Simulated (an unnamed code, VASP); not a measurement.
**TePb (Altaite) in two plane-wave programs**

Wanted: the spread between two codes on one cell, functional and k mesh. The cell comes out of the VASP series on this material, whose earlier steps may have relaxed, scaled or displaced it; both programs get it as it stands.

Program: the unnamed code. Level of theory: plane waves, with VASP 6.6.1 beside it; relaxation of cell and atoms at LDA and elastic constants at LDA. Results are calculated unless marked as measured.

**1. The starting structure**

It takes space group Fm-3m (No. 225, cubic). Conventional cell: a = 6.385 Å, b = 6.385 Å, c = 6.385 Å, α = 90.00°, β = 90.00°, γ = 90.00°. Nearest to Pb lie 6 Te at 3.19 Å. Nearest to Te lie 6 Pb at 3.19 Å. Farther neighbours and most contacts between anions are not listed.

**2. VASP: relaxation of cell and atoms, LDA**

The relaxed volume is the usual yardstick between codes: its relative difference is about their pressure difference at one cell divided by the bulk modulus.

Lines of VASP's logs that name or quote its potential files are left out.

Input file INCAR:

```
SYSTEM = TePb
PREC = Accurate
ENCUT = 500
EDIFF = 1E-07
NELM = 100
ISMEAR = 0
SIGMA = 0.03
LREAL = .FALSE.
ALGO = Normal
GGA = CA
NBANDS = 16
LORBIT = 11
LWAVE = .FALSE.
LCHARG = .FALSE.
KPAR = 4
IBRION = 2
NSW = 50
ISIF = 3
EDIFFG = -0.002
```

Input file POSCAR:

```
TePb
1.0
    0.0000000000      3.1924510898      3.1924510898
    3.1924510898      0.0000000000      3.1924510898
    3.1924510898      3.1924510898      0.0000000000
Pb Te
1 1
Direct
    0.0000000000      0.0000000000      0.0000000000
    0.5000000000      0.5000000000      0.5000000000
```

Input file KPOINTS:

```
Automatic mesh
0
Gamma
6 6 6
0 0 0
```

PAW data sets: Pb_d and Te (LDA family, release 64).

On the command line:

```
> mpirun -np 4 vasp_std
```

Numbers of over 12 decimals in the logs are rounded to 6 here.

The program printed:

```text
[banner, memory and clock lines left out]
running    4 mpi-ranks, on    1 nodes
 distrk:  each k-point on    1 cores,    4 groups
 distr:  one band on    1 cores,    1 groups

 POSCAR found type information on POSCAR PbTe
 POSCAR found :  2 types and       2 ions
 LDA part: xc-table for (Slater(with rela. corr.)+CA(PZ))
 , standard interpolation
 POSCAR, INCAR and KPOINTS ok, starting setup
 FFT: planning ... GRIDC
 FFT: planning ... GRID_SOFT
 FFT: planning ... GRID
 WAVECAR not read
 entering main loop
       N       E                     dE             d eps       ncg     rms          rms(c)
DAV:   1     0.150564676667E+03    0.15056E+03   -0.89459E+03   520   0.117E+03
DAV:   2     0.780813640366E+00   -0.14978E+03   -0.14619E+03   568   0.313E+02
DAV:   3    -0.865269058865E+01   -0.94335E+01   -0.94121E+01   672   0.822E+01
DAV:   4    -0.888701378042E+01   -0.23432E+00   -0.23428E+00   672   0.154E+01
DAV:   5    -0.889215479907E+01   -0.51410E-02   -0.51410E-02   752   0.182E+00    0.369E+00
DAV:   6    -0.878411951426E+01    0.10804E+00   -0.23741E-01   744   0.379E+00    0.233E+00
DAV:   7    -0.877645479621E+01    0.76647E-02   -0.66547E-02   656   0.138E+00    0.912E-01
DAV:   8    -0.877578758851E+01    0.66721E-03   -0.74064E-03   680   0.863E-01    0.122E-01
DAV:   9    -0.877573985107E+01    0.47737E-04   -0.82297E-04   776   0.277E-01    0.327E-02
DAV:  10    -0.877573461759E+01    0.52335E-05   -0.54250E-05   696   0.591E-02    0.237E-02
DAV:  11    -0.877573541529E+01   -0.79769E-06   -0.14400E-05   680   0.238E-02    0.100E-02
DAV:  12    -0.877573544637E+01   -0.31081E-07   -0.95015E-07   648   0.861E-03
   1 F= -.87757354E+01 E0= -.87757354E+01  d E =-.877574E+01
 curvature:   0.00 expect dE= 0.000E+00 dE for cont linesearch  0.000E+00
 trial: gam= 0.00000 g(F)=  0.576E-60 g(S)=  0.478E-06 ort = 0.000E+00 (trialstep = 0.100E+01)
 search vector abs. value=  0.478E-06
 reached required accuracy - stopping structural energy minimisation
```

Parts of OUTCAR (step 2):

```text
ion  position               nearest neighbor table
   1  0.000  0.000  0.000-   2 3.19   2 3.19   2 3.19   2 3.19   2 3.19   2 3.19
   2  0.500  0.500  0.500-   1 3.19   1 3.19   1 3.19   1 3.19   1 3.19   1 3.19

  LATTYP: Found a face centered cubic cell.
 ALAT       =     6.3849021796

 Subroutine GETGRP returns: Found 48 space group operations
 (whereof 48 operations were pure point group operations)

The static configuration has the point symmetry O_h .

 Found     16 irreducible k-points:

   k-points           NKPTS =     16   k-points in BZ     NKDIM =     16   number of bands    NBANDS=     16

   dimension x,y,z NGX =    36 NGY =   36 NGZ =   36
   dimension x,y,z NGXF=    72 NGYF=   72 NGZF=   72

   ENCUT  =  500.0 eV  36.75 Ry    6.06 a.u.   8.23  8.23  8.23*2*pi/ulx,y,z

   NELECT =      20.0000    total number of electrons

 k-points in reciprocal lattice and weights: Automatic mesh
   0.00000000  0.00000000  0.00000000       0.005
   0.16666667  0.00000000  0.00000000       0.037
   0.33333333  0.00000000  0.00000000       0.037
   0.50000000  0.00000000  0.00000000       0.019
   0.16666667  0.16666667  0.00000000       0.028
   0.33333333  0.16666667  0.00000000       0.111
   0.50000000  0.16666667  0.00000000       0.111
  -0.33333333  0.16666667  0.00000000       0.111
  -0.16666667  0.16666667  0.00000000       0.056
[...]
-0.33333333  0.33333333  0.16666667       0.111
  -0.33333333  0.50000000  0.16666667       0.056

 average (electrostatic) potential at core
       1 -91.3249       2 -88.8090

 E-fermi :   6.0979

 k-point     1 :       0.0000    0.0000    0.0000
  band No.  band energies     occupation
    ...
      6      -6.4677      2.00000
      7       0.3107      2.00000
      8       4.4086      2.00000
      9       4.4086      2.00000
     10       4.4086      2.00000
     11       9.9198      0.00000
     12       9.9198      0.00000
     13       9.9198      0.00000
     14      11.5911      0.00000
     15      11.5911      0.00000
    ...

 k-point     2 :       0.1667    0.0000    0.0000
  band No.  band energies     occupation
    ...
      6      -6.2189      2.00000
      7      -0.4958      2.00000
      8       4.4858      2.00000
      9       4.4858      2.00000
     10       4.8528      2.00000
     11       8.7084      0.00000
     12       8.9519      0.00000
     13       8.9519      0.00000
     14      11.4105      0.00000
     15      12.1098      0.00000
    ...

 k-point     3 :       0.3333    0.0000    0.0000
  band No.  band energies     occupation
    ...
      6      -5.5348      2.00000
      7      -2.0058      2.00000
      8       4.7182      2.00000
      9       4.7182      2.00000
     10       5.4735      2.00000
     11       7.2376      0.00000
     12       7.6159      0.00000
     13       7.6159      0.00000
     14      12.3934      0.00000
     15      13.4932      0.00000
    ...

  Total       -0.0025711     -0.0025711     -0.0025711      0.0000000      0.0000000      0.0000000
  in kB       -0.0633046     -0.0633046     -0.0633046      0.0000000      0.0000000      0.0000000
  external PRESSURE =      -0.0633046 kB  Pullay stress =       0.0000000 kB

  energy-cutoff  :      500.00
  volume of cell :       65.07
      direct lattice vectors                 reciprocal lattice vectors
     0.000000000  3.192451090  3.192451090    -0.156619471  0.156619471  0.156619471
     3.192451090  0.000000000  3.192451090     0.156619471 -0.156619471  0.156619471
     3.192451090  3.192451090  0.000000000     0.156619471  0.156619471 -0.156619471

 POSITION                                       TOTAL-FORCE (eV/Angst)
 -----------------------------------------------------------------------------------
      0.00000      0.00000      0.00000         0.000000     -0.000000      0.000000
      3.19245      3.19245      3.19245        -0.000000      0.000000     -0.000000
 -----------------------------------------------------------------------------------
    total drift:                               -0.000000      0.000000      0.000000

  FREE ENERGIE OF THE ION-ELECTRON SYSTEM (eV)
  ---------------------------------------------------
  free  energy   TOTEN  =        -8.7757354464 eV

  energy  without entropy=       -8.7757354464  energy(sigma->0) =       -8.77573545

 reached required accuracy - stopping structural energy minimisation

 total charge
# of ion       s       p       d       tot
------------------------------------------
    1        1.455   0.618   9.831  11.904
    2        1.384   2.003   0.022   3.410
--------------------------------------------------
tot          2.839   2.621   9.853  15.313

[... 3 further parts left out ...]
```

**3. The unnamed code: relaxation of cell and atoms, LDA**

The unnamed code runs on its default PAW (the set named soft_2) files.

The same cell, functional (in two slightly different forms), mesh and smearing now go to the unnamed code, which takes its cutoff from its data sets.

Input file input.yaml:

```yaml
crystal:
  lattice:
    - [0.0, 3.1924510898, 3.1924510898]
    - [3.1924510898, 0.0, 3.1924510898]
    - [3.1924510898, 3.1924510898, 0.0]
  atoms:
    - { symbol: Pb, position: [0.0, 0.0, 0.0] }
    - { symbol: Te, position: [0.5, 0.5, 0.5] }
hamiltonian:
  xc: lda
  pseudopotentials: { kind: paw }
kpoints:
  mp_grid: { grid: [6, 6, 6] }
scf:
  occupations: { method: gaussian, width: 0.03 }
relax:
  f_tol: 0.01
  max_steps: 60
  cell: { stress_tol: 0.05 }
output:
  forces: true
  stress: true
```

On the command line:

```
> dft run input.yaml --threads 4 --pin off --max-ram 9216MiB --backend cpu --events-out ev --progress --plain --runs-dir out
```

The program printed:

```text
Engine: dft, aarch64-unknown-linux-gnu
Pseudopotentials: kind: paw
Pseudopotential: Pb, paw, valence charge 14, recommended cutoff 420 eV (normal), Pb.paw
Pseudopotential: Te, paw, valence charge 16, recommended cutoff 420 eV (normal), Te.paw
Functional definition: SPW92
  exchange = slater_x
  correlation = pw_c
Crystal: 2 atoms, lattice volume = 65.073 Å³
Basis set: ecut = 420 eV, 1243 PW (Γ)
Bands: 19, of which v1, the nominal top of the filled ones, is band 15 counted from 1 (14 counted from 0)
Symmetry: 48 space group operations
Space group: Fm-3m (ITA 225), of the structure as read, at distance tolerance 4.0e-5 Å
k-points: 16 of 216
Non-local potential: Pb, projectors of the file, l = 0: 2, l = 1: 2, l = 2: 2, l = 3: 2
Non-local potential: Te, projectors of the file, l = 0: 2, l = 1: 2, l = 2: 2, l = 3: 2
PAW form: soft (Blöchl's): semilocal exchange-correlation on the pseudo side does not see the compensation charge
PAW frozen core: Pb, regenerated for the run's functional, and the local potential with it (the file was generated under x = pbe(κ = 0.804, μ = 0.219515), c = pbe(β = 0.066725))
PAW frozen core: Te, regenerated for the run's functional, and the local potential with it (the file was generated under x = pbe(κ = 0.804, μ = 0.219515), c = pbe(β = 0.066725))
PAW one-centre angular grid: Pb, 590 points (default); XC on 64 Gauss nodes
PAW one-centre angular grid: Te, 590 points (default); XC on 64 Gauss nodes
Initial density: superposition of atomic densities (neutral atoms: chi_scale 0, normalization atom), corrected by the library's trained network
Initial wavefunctions: pseudopotential atomic-orbital guess
Functional: x = slater, c = lda
SCF iter   1: F=—  HF=-18430.274337 eV  |F-HF|=—  |Δ(HF+E_count)|=         —  Δρ=4.40e-3  dr2=6.63e-3  ethr=1.77e-3  ⟨swp⟩=6.8  Hψ=1616  notcnv=0
preconditioner: auto → none  [insulator: Δε(μ)=0.564 eV  Ē_g=14.737 eV  σ=0.030 eV  W_gap=1.00  n_scr=14 (ndim 8)  ℏωp=20.6 eV  f_vac=0.011  D(μ)=0.00/eV (n_scr^D=0)  ε∞_Penn≈3.0]
SCF iter   2: F=—  HF=-18430.270165 eV  |F-HF|=—  |Δ(HF+E_count)|=   4.17e-3  Δρ=1.82e-3  dr2=9.71e-4  ethr=2.21e-5  ⟨swp⟩=2.3  Hψ=686  notcnv=0
SCF iter   3: F=—  HF=-18430.270031 eV  |F-HF|=—  |Δ(HF+E_count)|=   1.35e-4  Δρ=3.98e-4  dr2=2.10e-4  ethr=3.24e-6  ⟨swp⟩=2.1  Hψ=470  notcnv=0
SCF iter   4: F=—  HF=-18430.269967 eV  |F-HF|=—  |Δ(HF+E_count)|=   6.35e-5  Δρ=1.40e-4  dr2=8.37e-6  ethr=7.01e-7  ⟨swp⟩=3.0  Hψ=473  notcnv=0
SCF iter   5: F=—  HF=-18430.269968 eV  |F-HF|=—  |Δ(HF+E_count)|=   6.79e-7  Δρ=2.67e-5  dr2=4.26e-7  ethr=2.79e-8  ⟨swp⟩=2.0  Hψ=544  notcnv=0
SCF iter   6: F=-18430.269968 eV  HF=-18430.269968 eV  |F-HF|=9.42e-10  |Δ(HF+E_count)|=   2.04e-7  Δρ=5.26e-6  dr2=1.25e-8  ethr=3.33e-10  ⟨swp⟩=5.0  Hψ=1162  notcnv=0
SCF 1 converged in 6 iterations: F = -18430.269968 eV  dr2 = 1.25e-8
  greatest PAW one-centre occupation: 0.999 electrons in one spin orbital (limit 2), on the Te atom at site 1 (counted from 0), in its partial waves of l = 2
relax step   1: F+E_penalty+E_count = -18430.26996756 eV  Δ(F+E_penalty+E_count) = +0.000e0 eV  max|allowed force component| = 5.049e-29 eV/Å  Δτ_max = 0.0000 Å  P = -0.091 GPa  Ω = 65.073 Å³  (6 SCF iters, dr2 threshold 1.00e-7 eV, accepted)
[...]
relax step   2: F+E_penalty+E_count = -18430.27002440 eV  Δ(F+E_penalty+E_count) = -5.684e-5 eV  max|allowed force component| = 8.283e-30 eV/Å  Δτ_max = 0.0000 Å  P = +0.041 GPa  Ω = 64.899 Å³  energy of the carried Pulay correction = +2.946e-5 eV  (6 SCF iters, dr2 threshold 2.06e-8 eV, accepted)
[...]
relax step   3: F+E_penalty+E_count = -18430.26999228 eV  Δ(F+E_penalty+E_count) = +3.212e-5 eV  max|allowed force component| = 5.193e-30 eV/Å  Δτ_max = 0.0000 Å  P = +0.041 GPa  Ω = 64.899 Å³  stress off target by 4.06e-2 GPa  SCF on the basis re-selected at this cell (its energy is not comparable with the rows above)  (8 SCF iters)
basis re-selected at this cell: Δ(F+E_penalty+E_count) = +3.212e-5 eV, ΔP = -0.000 GPa vs the last step (what re-selecting the basis moved, of the pressure what is left beyond the Pulay correction that the steps carried, after the strain that the cell walked since its last selection, with what the two solves' SCF thresholds leave and, on support functions, any second-order correction that the steps lacked; it is no m [...]
SCF converged after 8 iterations
Free energy (F): -18430.269992 eV
Harris-Foulkes:  -18430.269992 eV  (|F-HF|=3.64e-12)
Internal energy: -18430.269992 eV  (E = F + TS)
E sigma→0 (E₀):  -18430.269992 eV
Fermi energy:    9.264092 eV
--- Per-component energies (eV) ---
  E_band       = -310.069838
  E_kinetic    = 471.056566
  E_local      = -2338.238216  (includes V_loc(G=0)·N_el)
  E_nonlocal   = 49.439974
  E_hartree    = 1232.101985
  E_xc         = -343.926827
  E_vxc        = -239.495311  (∫ρ·V_xc dr)
  E_paw        = -14611.354598  (= ΣΔE_a)
  E_vpaw       = -717.036654  (= ΣTr[D̂ρ^β])
  E_aug_tail   = -0.000168  (compensation charges beyond the density's cutoff)
  E_ewald      = -2889.949658
  E_core_change = 0.600948  (= ΣΔE_core)
  E_smearing   = -0.000000  (= −TS)
  E_closure    = -0.000000  (closes the sum)
  Σ components = -18430.269992   (vs F -18430.269992, Δ=0.00e0)
--- Forces (eV/Å), atoms counted from 1 ---
  atom   1  Pb    -0.00000000     0.00000000     0.00000000
  atom   2  Te     0.00000000    -0.00000000    -0.00000000
  max |Σ_I F_I| component: 8.55e-30 eV/Å
--- Stress (GPa, compression-positive) ---
        0.040569      -0.000000      -0.000000
       -0.000000       0.040569      -0.000000
       -0.000000      -0.000000       0.040569
  P = ⅓ Tr σ = 0.0406 GPa (0.406 kbar)
--- Relaxed structure (2 steps of the walk, 2 accepted, 1 SCFs on fresh bases) ---
  F+E_penalty+E_count = -18430.26999228 eV   max|allowed force component| = 5.193e-30 eV/Å   (the final SCF, on the basis selected at the relaxed cell)
  cell:  # Å, volume = 64.8991 Å³
    - [0, 3.189599, 3.189599]
    - [3.189599, 0, 3.189599]
    - [3.189599, 3.189599, 0]
  atoms:
    - { symbol: Pb, position: [0, 0, 0] }
    - { symbol: Te, position: [0.5, 0.5, 0.5] }
```

It took 1.1 s on 4 threads of Arm Neoverse V2, shared host; peak memory 0.34 GiB; 3.6 s of CPU time.

(Continued in part 2 of 2.)

[Lines on the potential files, build, host, timing and source positions are cut from VASP's logs without a mark.]

[Logs are printed without paths, hosts, clocks, repeated set-up lines and the standing remarks that a program may print on its own settings, such as how far it seeks lower states.]

[Hosts, paths, dates, database ids (printed as entryN), source tags and the programs' standing remarks are cut or masked in the printed files.]
